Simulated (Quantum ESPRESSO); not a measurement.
# Worked example: self-consistent single point of Os (P6_3/mmc, 4 atoms in the cell) in Quantum ESPRESSO

Level of theory: PBE, SSSP 1.1.2 efficiency (PBE) pseudopotentials (plane waves; Quantum ESPRESSO).

Input as run:

```fortran
&CONTROL
    calculation = 'scf'
    prefix = 'pwscf'
    outdir = './tmp/'
    pseudo_dir = './'
    verbosity = 'high'
    tprnfor = .true.
    tstress = .true.
/
&SYSTEM
    ibrav = 0
    nat = 4
    ntyp = 1
    ecutwfc = 40
    ecutrho = 320
    occupations = 'smearing'
    smearing = 'gaussian'
    degauss = 0.0073499
/
&ELECTRONS
    conv_thr = 1e-10
/
ATOMIC_SPECIES
Os   190.2300  Os_pbe_v1.2.uspp.F.UPF
CELL_PARAMETERS {angstrom}
   2.75459005     0.00000000     0.00000000
  -1.37729502     2.38554496     0.00000000
   0.00000000     0.00000000     8.86291100
ATOMIC_POSITIONS {crystal}
Os    0.00000000    0.00000000    0.00000000
Os    0.00000000    0.00000000    0.50000000
Os    0.33333333    0.66666667    0.25000000
Os    0.66666667    0.33333333    0.75000000
K_POINTS {automatic}
9 9 3  0 0 0
```

Output, abridged:

```
     Message from routine setup:
     using ibrav=0 with symmetry is DISCOURAGED, use correct ibrav instead
     G-vector sticks info
     --------------------
     sticks:   dense  smooth     PW     G-vecs:    dense   smooth      PW
     Sum         595     301     91                37817    13507    2385

     bravais-lattice index     =            0
     lattice parameter (alat)  =       5.2054  a.u.
     unit-cell volume          =     393.0226 (a.u.)^3
     number of atoms/cell      =            4
     number of atomic types    =            1
     number of electrons       =        64.00
     number of Kohn-Sham states=           38
     kinetic-energy cutoff     =      40.0000  Ry
     charge density cutoff     =     320.0000  Ry
     scf convergence threshold =      1.0E-10
     mixing beta               =       0.7000
     number of iterations used =            8  plain     mixing
     Exchange-correlation= SLA  PW   PBE  PBE
                           (   1   4   3   4   0   0   0)

     crystal axes: (cart. coord. in units of alat)
               a(1) = (   1.000000   0.000000   0.000000 )
               a(2) = (  -0.500000   0.866025   0.000000 )
               a(3) = (   0.000000   0.000000   3.217506 )

     reciprocal axes: (cart. coord. in units 2 pi/alat)
               b(1) = (  1.000000  0.577350 -0.000000 )
               b(2) = (  0.000000  1.154701  0.000000 )
               b(3) = (  0.000000 -0.000000  0.310800 )

     ./Os_pbe_v1.2.uspp.F.UPF
     Pseudo is Ultrasoft + core correction, Zval = 16.0
     Using radial grid of  983 points,  8 beta functions with:
     Q(r) pseudized with  8 coefficients,  rinner =    1.150   1.150   1.150
                                                       1.150   1.150   1.150
                                                       1.150

     atomic species   valence    mass     pseudopotential
     Os               16.00   190.23000     Os( 1.00)

   [... lines left out ...]
         3        Os     tau(   3) = (  -0.0000000   0.5773503   0.8043766  )
         4        Os     tau(   4) = (   0.5000000   0.2886751   2.4131298  )

   Crystallographic axes

     site n.     atom                  positions (cryst. coord.)
         1        Os     tau(   1) = (  0.0000000  0.0000000  0.0000000  )
         2        Os     tau(   2) = (  0.0000000  0.0000000  0.5000000  )
         3        Os     tau(   3) = (  0.3333333  0.6666667  0.2500000  )
         4        Os     tau(   4) = (  0.6666667  0.3333333  0.7500000  )

     number of k points=    24  Gaussian smearing, width (Ry)=  0.0073
                       cart. coord. in units 2pi/alat
        k(    1) = (   0.0000000   0.0000000   0.0000000), wk =   0.0082305
        k(    2) = (   0.0000000   0.0000000   0.1035999), wk =   0.0164609
        k(    3) = (   0.0000000   0.1283001   0.0000000), wk =   0.0493827
   [... 21 lines left out ...]

     Dense  grid:    37817 G-vectors     FFT dimensions: (  30,  30,  96)

     Smooth grid:    13507 G-vectors     FFT dimensions: (  24,  24,  72)

     Initial potential from superposition of free atoms

     starting charge      61.9999, renormalised to      64.0000

     negative rho (up, down):  5.155E-01 0.000E+00
     Self-consistent Calculation

     iteration #  1     ecut=    40.00 Ry     beta= 0.70
     Davidson diagonalization with overlap

---- Real-time Memory Report at c_bands before calling an iterative solver
           376 MiB given to the printing process from OS
            56 MiB allocation reported by mallinfo(arena+hblkhd)
------------------
     ethr =  1.00E-02,  avg # of iterations =  2.0

     negative rho (up, down):  5.266E-01 0.000E+00

     total energy              =    -794.05459720 Ry
     estimated scf accuracy    <       0.78691380 Ry

     iteration #  2     ecut=    40.00 Ry     beta= 0.70
     Davidson diagonalization with overlap

---- Real-time Memory Report at c_bands before calling an iterative solver
           406 MiB given to the printing process from OS
            73 MiB allocation reported by mallinfo(arena+hblkhd)
------------------
     ethr =  1.23E-03,  avg # of iterations =  2.1

     negative rho (up, down):  5.157E-01 0.000E+00

     total energy              =    -794.27001892 Ry
   [... lines left out ...]
     estimated scf accuracy    <       0.07162463 Ry

   [... 6 blocks of this kind left out ...]

     iteration # 10     ecut=    40.00 Ry     beta= 0.70
     Davidson diagonalization with overlap

---- Real-time Memory Report at c_bands before calling an iterative solver
           411 MiB given to the printing process from OS
            78 MiB allocation reported by mallinfo(arena+hblkhd)
------------------
     ethr =  6.88E-12,  avg # of iterations =  1.5

     negative rho (up, down):  5.140E-01 0.000E+00

     total energy              =    -794.28671281 Ry
     estimated scf accuracy    <          1.3E-10 Ry

     iteration # 11     ecut=    40.00 Ry     beta= 0.70
     Davidson diagonalization with overlap

---- Real-time Memory Report at c_bands before calling an iterative solver
           412 MiB given to the printing process from OS
            79 MiB allocation reported by mallinfo(arena+hblkhd)
------------------
     ethr =  2.10E-13,  avg # of iterations =  3.9

     negative rho (up, down):  5.140E-01 0.000E+00
     End of self-consistent calculation

          k = 0.0000 0.0000 0.0000 (  1653 PWs)   bands (ev):

   -61.4941 -61.4531 -61.4463 -61.4050 -21.3212 -20.8625 -20.8307 -20.5203
   -20.5203 -20.4537 -20.4537 -20.4460 -20.4460 -20.3787 -20.3787 -20.3467
    14.5625  16.8542  16.8650  17.7146  21.6469  21.6769  22.0414  22.0414
    22.0979  22.0979  22.3704  22.6667  22.6667  22.8118  22.8118  24.3726
    24.3726  24.9729  25.1896  25.1896  26.0389  26.0389

     occupation numbers
     1.0000   1.0000   1.0000   1.0000   1.0000   1.0000   1.0000   1.0000
     1.0000   1.0000   1.0000   1.0000   1.0000   1.0000   1.0000   1.0000
     1.0000   1.0000   1.0000   1.0000   1.0000   1.0000   1.0000   1.0000
     1.0000   1.0000   1.0000   1.0000   1.0000   1.0000   1.0000   1.0000
     1.0000   0.9989   0.4967   0.4967   0.0000   0.0000

          k = 0.0000 0.0000 0.1036 (  1672 PWs)   bands (ev):

   -61.4882 -61.4721 -61.4272 -61.4109 -21.2590 -21.0872 -20.5997 -20.5110
   -20.5110 -20.4854 -20.4854 -20.4153 -20.4142 -20.4142 -20.3883 -20.3883
    14.8817  15.7552  17.5747  17.7236  21.7946  22.1469  22.1469  22.1851
    22.2131  22.2131  22.4344  22.5006  22.5006  22.6143  22.6143  24.0169
    24.6335  24.6335  25.0442  25.0442  26.3300  26.3300

     occupation numbers
     1.0000   1.0000   1.0000   1.0000   1.0000   1.0000   1.0000   1.0000
     1.0000   1.0000   1.0000   1.0000   1.0000   1.0000   1.0000   1.0000
     1.0000   1.0000   1.0000   1.0000   1.0000   1.0000   1.0000   1.0000
     1.0000   1.0000   1.0000   1.0000   1.0000   1.0000   1.0000   1.0000
     1.0000   1.0000   0.9797   0.9797   0.0000   0.0000

   [... 22 blocks of this kind left out ...]

     the Fermi energy is    25.1890 ev

!    total energy              =    -794.28671281 Ry
     estimated scf accuracy    <          1.0E-11 Ry
     smearing contrib. (-TS)   =      -0.00151502 Ry
     internal energy E=F+TS    =    -794.28519779 Ry

     The total energy is F=E-TS. E is the sum of the following terms:
     one-electron contribution =     -95.39591159 Ry
     hartree contribution      =      91.77769255 Ry
     xc contribution           =    -149.75696136 Ry
     ewald contribution        =    -640.91001740 Ry

     convergence has been achieved in  11 iterations

     negative rho (up, down):  5.140E-01 0.000E+00

     Forces acting on atoms (cartesian axes, Ry/au):

     atom    1 type  1   force =     0.00000000    0.00000000    0.00000000
   [... zero for the other atoms too ...]

     Total force =     0.000000     Total SCF correction =     0.000000

     negative rho (up, down):  5.140E-01 0.000E+00
          total   stress  (Ry/bohr**3)                   (kbar)     P=      -63.71
  -0.00041222   0.00000000   0.00000000          -60.64        0.00        0.00
   0.00000000  -0.00041222   0.00000000            0.00      -60.64        0.00
   0.00000000  -0.00000000  -0.00047488            0.00       -0.00      -69.86

   JOB DONE.
```

The run converged in 11 iterations.

The starting cell was generated: these elements placed on a structure prototype, without a prior relaxation; it need not be a known phase or ordering of this composition. Its lattice was rescaled by a random factor within 2.5 % of one. Spin polarisation is off. With a pressure of about -6 GPa the cell is away from its equilibrium volume at this level.

Cost on one core of a shared machine: roughly 40 s.
